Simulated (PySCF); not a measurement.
Gas-phase reaction: ZrI₄ + 2 Br₂ = ZrBr₄ + 2 I₂

Method: PySCF energies plus ideal-gas RRHO corrections (1 bar). † marks an energy on the PBE0/def2-TZVP geometry and frequencies; other levels use their own. MP2 and CCSD(T) freeze the core. All species are closed-shell singlets. I, Zr: scalar-relativistic def2 core potential, no spin-orbit coupling. Br: all electrons, no relativistic terms. MP2 isn't extrapolated to the basis-set limit. CCSD(T) isn't extrapolated to the basis-set limit.

```csv
level,"ΔH°(298 K), kJ"
BLYP/def2-TZVP†,…
CCSD(T)/def2-SVP†,…
HF/def2-TZVP†,-260
M06-2X/def2-TZVP†,-222
MP2/def2-SVP†,…
PBE0/def2-QZVP†,-226
PBE0/def2-TZVP,-226
ωB97M-V/def2-TZVP†,…
ωB97X-V/def2-TZVP†,-237
```

Fill in the missing entries.


- BLYP/def2-TZVP†, ΔH°(298 K), kJ: -228
- CCSD(T)/def2-SVP†, ΔH°(298 K), kJ: -227
- MP2/def2-SVP†, ΔH°(298 K), kJ: -225
- ωB97M-V/def2-TZVP†, ΔH°(298 K), kJ: -233
